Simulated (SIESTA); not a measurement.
Input and output of a self-consistent single point for Cu2SiSe3 (Cc, 12 atoms in the cell) (SIESTA).

Level of theory: GGA PBEsol, numerical atomic orbitals DZP, PseudoDojo PBEsol standard norm-conserving potentials (rewritten from UPF to PSML) in SIESTA.

```
Cu2SiSe3
1.0
    3.33549    -5.86184     0.00000
    3.33549     5.86184     0.00000
   -2.11772     0.00000     6.34133
Si Cu Se
2 4 6
Cartesian
  2.42112   4.86697   3.32489
  3.47998  -4.86697   0.15422
  2.35120  -2.98719   3.18728
  3.41006   2.98719   0.01661
  2.29577   1.01996   3.17168
  3.35463  -1.01996   0.00101
  2.31576   0.99346   0.77726
  1.25690  -0.99346   3.94792
  1.28035   3.02553   3.97519
  2.33921  -3.02553   0.80452
  5.63561  -0.92078   0.91918
  4.57675   0.92078   4.08984
```

Reference input (self-consistent single point, DFT, GGA PBEsol, numerical atomic orbitals DZP, PseudoDojo PBEsol standard norm-conserving potentials (rewritten from UPF to PSML)): XC.functional = GGA; XC.authors = PBEsol; potentials = PseudoDojo PBEsol standard; PAO.BasisSize = DZP; PAO.EnergyShift = 0.01 Ry; MeshCutoff = 400 Ry; kgrid.MonkhorstPack = 2 2 2 shifted by 0.5 0.5 0.5; OccupationFunction = MP; OccupationMPOrder = 0; ElectronicTemperature = 0.02 eV; MaxSCFIterations = 150; SCF.Mixer.Method = Pulay. This run's input differs from it in these lines:

```diff
@@ -37,3 +37,3 @@
 PAO.EnergyShift              0.01 Ry
-MeshCutoff                   400 Ry
+MeshCutoff                   250 Ry
 %block kgrid.MonkhorstPack
```

Output, abridged:

```
        iscf     Eharris(eV)        E_KS(eV)     FreeEng(eV)     dDmax    Ef(eV) dHmax(eV)
   scf:    1   -38179.960113   -39816.672523   -39816.679381  1.337446  1.574386 98.640003
   scf:    2   -40584.661389   -40604.049844   -40604.049844  2.018605 -2.670890  7.974734
   scf:    3   -40612.027334   -40608.293030   -40608.293030  0.057459 -2.544886  5.855676
   scf:    4   -40608.277658   -40611.682183   -40611.682183  0.187098 -2.291858  4.115002
   scf:    5   -40612.803049   -40612.876579   -40612.876579  0.094897 -2.641285  0.983684
   [... 7 lines left out ...]
   scf:   13   -40612.964560   -40612.964561   -40612.964561  0.000103 -2.821225  0.002831
   scf:   14   -40612.964550   -40612.964557   -40612.964557  0.000113 -2.821993  0.009386
   scf:   15   -40612.964564   -40612.964562   -40612.964562  0.000163 -2.821261  0.000789
   scf:   16   -40612.964562   -40612.964562   -40612.964562  0.000015 -2.821188  0.000173
SCF Convergence by DM+H criterion
max |DM_out - DM_in|         :     0.0000152570
max |H_out - H_in|      (eV) :     0.0001727139
SCF cycle converged after 16 iterations

Using DM_out to compute the final energy and forces

siesta: E_KS(eV) =           -40612.9646

siesta: E_KS - E_eggbox =    -40612.9646

siesta: Atomic forces (eV/Ang):
     1   -0.031157    0.059307   -0.056560
     2   -0.031157   -0.059307   -0.056560
     3    0.004346   -0.031797    0.057401
     4    0.004346    0.031797    0.057401
     5    0.107005   -0.026591    0.072220
     6    0.107005    0.026591    0.072220
     7    0.289295   -0.013261    0.078031
     8    0.289295    0.013261    0.078031
     9   -0.172261   -0.308006    0.047815
    10   -0.172261    0.308006    0.047815
    11   -0.198306   -0.223036   -0.205128
   [... lines left out ...]
siesta: FreeEng =    -40612.964562
   [... lines left out ...]
siesta:    -0.002927   -0.000000    0.001582
siesta:    -0.000000   -0.006209    0.000000
siesta:     0.001582    0.000000   -0.001242

siesta: Cell volume =        247.972864 Ang**3

siesta: Pressure (static):
siesta:                Solid            Molecule  Units
siesta:           0.00003767          0.00006869  Ry/Bohr**3
siesta:           0.00345911          0.00630641  eV/Ang**3
siesta:           5.54210167         10.10397839  kBar
```

The run converged in 16 iterations. Against the reference run the free energy falls by 8.9 meV/atom, the pressure goes from 0.44 to 0.55 GPa, the largest force moves little (0.363 to 0.362 eV/Å) and the gap on the mesh stays at 1.474 eV.

The starting cell comes from a database of computed structures (which also holds hypothetical and non-ambient phases and stackings), without a prior relaxation at this level. Values carry the incompleteness of an atom-centred basis. The shifted mesh does not hold Γ, so a gap read on it misses any band edge there.

Cost on one core of a shared machine: roughly 80 s.
